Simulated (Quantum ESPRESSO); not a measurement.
Output of a Quantum ESPRESSO run (abridged):

```
     G-vector sticks info
     --------------------
     sticks:   dense  smooth     PW     G-vecs:    dense   smooth      PW
     Sum        1735    1735    499                47447    47447    7239

     bravais-lattice index     =            2
     lattice parameter (alat)  =      12.1466  a.u.
     unit-cell volume          =     448.0262 (a.u.)^3
     number of atoms/cell      =            2
     number of atomic types    =            2
     number of electrons       =        36.00
     number of Kohn-Sham states=           22
     kinetic-energy cutoff     =      85.0000  Ry
     charge density cutoff     =     340.0000  Ry
     scf convergence threshold =      1.0E-09
     mixing beta               =       0.4000
     number of iterations used =            8  plain     mixing
     Exchange-correlation= PBESOL
                           (   1   4  10   8   0   0   0)

     crystal axes: (cart. coord. in units of alat)
               a(1) = (  -0.500000   0.000000   0.500000 )
               a(2) = (   0.000000   0.500000   0.500000 )
               a(3) = (  -0.500000   0.500000   0.000000 )

     reciprocal axes: (cart. coord. in units 2 pi/alat)
               b(1) = ( -1.000000 -1.000000  1.000000 )
               b(2) = (  1.000000  1.000000  1.000000 )
               b(3) = ( -1.000000  1.000000 -1.000000 )

     ./Hg.upf
     Pseudo is Norm-conserving + core correction, Zval = 20.0
     Using radial grid of 1246 points,  7 beta functions with:

     ./Te.upf
     Pseudo is Norm-conserving + core correction, Zval = 16.0
     Using radial grid of 1294 points,  9 beta functions with:

     atomic species   valence    mass     pseudopotential
     Hg               20.00   200.59200     Hg( 1.00)
     Te               16.00   127.60000     Te( 1.00)

     24 Sym. Ops. (no inversion) found

   Cartesian axes

     site n.     atom                  positions (alat units)
         1        Hg     tau(   1) = (   0.0000000   0.0000000   0.0000000  )
         2        Te     tau(   2) = (  -0.2500000   0.2500000   0.2500000  )

     number of k points=    10  Fermi-Dirac smearing, width (Ry)=  0.0007
                       cart. coord. in units 2pi/alat
        k(    1) = (   0.0000000   0.0000000   0.0000000), wk =   0.0160000
        k(    2) = (  -0.2000000   0.2000000  -0.2000000), wk =   0.1280000
        k(    3) = (  -0.4000000   0.4000000  -0.4000000), wk =   0.1280000
   [... 7 lines left out ...]

     Dense  grid:    47447 G-vectors     FFT dimensions: (  54,  54,  54)

     Initial potential from superposition of free atoms

     starting charge      35.9997, renormalised to      36.0000

     Self-consistent Calculation

     iteration #  1     ecut=    85.00 Ry     beta= 0.40
     Davidson diagonalization with overlap
     ethr =  1.00E-02,  avg # of iterations =  4.5

     Threshold (ethr) on eigenvalues was too large:
     Diagonalizing with lowered threshold

     Davidson diagonalization with overlap
     ethr =  1.42E-04,  avg # of iterations =  4.0

     total energy              =    -542.32668885 Ry
     estimated scf accuracy    <       0.05331025 Ry

     iteration #  2     ecut=    85.00 Ry     beta= 0.40
     Davidson diagonalization with overlap
     ethr =  1.48E-04,  avg # of iterations =  2.0

     total energy              =    -542.33787706 Ry
     estimated scf accuracy    <       0.00342768 Ry

     iteration #  3     ecut=    85.00 Ry     beta= 0.40
     Davidson diagonalization with overlap
     ethr =  9.52E-06,  avg # of iterations =  3.0

     total energy              =    -542.33779434 Ry
     estimated scf accuracy    <       0.00099993 Ry

   [... 4 blocks of this kind left out ...]

     iteration #  8     ecut=    85.00 Ry     beta= 0.40
     Davidson diagonalization with overlap
     ethr =  1.98E-10,  avg # of iterations =  4.1

     total energy              =    -542.33787455 Ry
     estimated scf accuracy    <          1.3E-09 Ry

     iteration #  9     ecut=    85.00 Ry     beta= 0.40
     Davidson diagonalization with overlap
     ethr =  3.67E-12,  avg # of iterations =  3.9

     End of self-consistent calculation

          k = 0.0000 0.0000 0.0000 (  5961 PWs)   bands (ev):

  -106.2137 -54.4923 -54.4923 -54.4923 -27.7386 -27.7386 -27.7386 -27.7306
   -27.7306  -3.1324   1.5722   1.5722   1.5722   2.1266   2.1266   8.2368
     9.0143   9.0143   9.0143  13.1793  13.1793  13.1793

          k =-0.2000 0.2000-0.2000 (  5946 PWs)   bands (ev):

  -106.2137 -54.4924 -54.4923 -54.4923 -27.7387 -27.7385 -27.7385 -27.7306
   -27.7306  -2.9386   1.6237   1.6237   1.6566   2.1234   2.1234   6.1864
     8.6063   8.6063   9.8291  13.4049  13.6819  13.6819

   [... 8 blocks of this kind left out ...]

     the Fermi energy is     9.0212 ev

!    total energy              =    -542.33787455 Ry
     estimated scf accuracy    <          6.2E-10 Ry
     smearing contrib. (-TS)   =      -0.00002246 Ry
     internal energy E=F+TS    =    -542.33785209 Ry

     The total energy is F=E-TS. E is the sum of the following terms:
     one-electron contribution =    -312.20658895 Ry
     hartree contribution      =     163.26162476 Ry
     xc contribution           =    -103.52488507 Ry
     ewald contribution        =    -289.86800283 Ry

     convergence has been achieved in   9 iterations

     Forces acting on atoms (cartesian axes, Ry/au):

     atom    1 type  1   force =     0.00000000    0.00000000    0.00000000
     atom    2 type  2   force =     0.00000000    0.00000000   -0.00000000

     Total force =     0.000000     Total SCF correction =     0.000000

          total   stress  (Ry/bohr**3)                   (kbar)     P=       18.54
   0.00012600   0.00000000   0.00000000           18.54        0.00        0.00
   0.00000000   0.00012600   0.00000000            0.00       18.54        0.00
  -0.00000000   0.00000000   0.00012600           -0.00        0.00       18.54

   JOB DONE.
```

### Question
Write an input that gives this output.

### Answer
Other spellings and defaults could give the same log, and not every line can be read from it. The input that was run (DFT, PBEsol, plane waves, PseudoDojo standard norm-conserving (PBESOL) pseudopotentials):

```fortran
&control
    calculation = 'scf'
    outdir = './work'
    pseudo_dir = './'
    tprnfor = .true.
    tstress = .true.
/
&system
    ibrav = 2
    A = 6.427700000
    nat = 2
    ntyp = 2
    ecutwfc = 85
    occupations = 'smearing'
    smearing = 'fermi-dirac'
    degauss = 0.000734986
/
&electrons
    conv_thr = 1.0d-9
    mixing_beta = 0.4
/
ATOMIC_SPECIES
Hg   200.5920  Hg.upf
Te   127.6000  Te.upf
ATOMIC_POSITIONS crystal
Hg    0.000000000    0.000000000    0.000000000
Te    0.250000000    0.250000000    0.250000000
K_POINTS automatic
5 5 5  0 0 0
```

The starting cell has typed, rounded lattice constants, without a prior relaxation at this level. Its lattice was rescaled by up to half a per cent. The run gives no clean gap (levels at the Fermi energy touch, overlap or are partly filled at this smearing), which alone does not show that the compound is a metal.
